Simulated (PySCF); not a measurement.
A family of related molecules: H2E=E'H2. All species are isolated molecules in the gas phase. One relaxed conformer stands for each flexible species; it need not be the lowest. Strings in code marks are SMILES.

The numbers are results of PySCF with PBE-D3(BJ)/def2-TZVP // CAM-B3LYP-D3(BJ)/def2-TZVP, not measurements. Excitations are Tamm–Dancoff values on a coarser integration grid. The basis has no diffuse functions, so Rydberg states are missing or too high.

```
species          S1–T1 gap (TDA) (eV)  dipole moment (D)  S1 oscillator strength  LUMO (eV)  S1 excitation (TDA) (eV)
---------------  --------------------  -----------------  ----------------------  ---------  ------------------------
`C=[SiH2]`                       2.94               0.60                   0.321      -2.05                      5.66
`[GeH2]=[CH2]`                   3.05               0.63                   0.017      -2.03                      5.68
`[SiH2]=[SiH2]`                     …               0.00                   0.000      -2.55                         …
`BN`                             1.17                  …                   0.000          …                      6.97
`[NH2][AlH2]`                    1.32               1.40                   0.101      -1.37                      5.75
`[GaH2][NH2]`                    1.56                  –                   0.121      -1.48                         …
`C=[NH2+]`                       1.88                  –                       …          …                      7.66
`[CH2]=[SnH2]`                   2.41                  …                       …      -2.30                      4.54
```

**Question.** What belongs in the gaps?

**Answer.** 
- `[SiH2]=[SiH2]`, S1–T1 gap (TDA) (eV): 2.45
- `[SiH2]=[SiH2]`, S1 excitation (TDA) (eV): 4.36
- `BN`, dipole moment (D): 2.08
- `BN`, LUMO (eV): -0.73
- `[GaH2][NH2]`, S1 excitation (TDA) (eV): 5.72
- `C=[NH2+]`, S1 oscillator strength: 0.000
- `C=[NH2+]`, LUMO (eV): -9.76
- `[CH2]=[SnH2]`, dipole moment (D): 0.79
- `[CH2]=[SnH2]`, S1 oscillator strength: 0.041
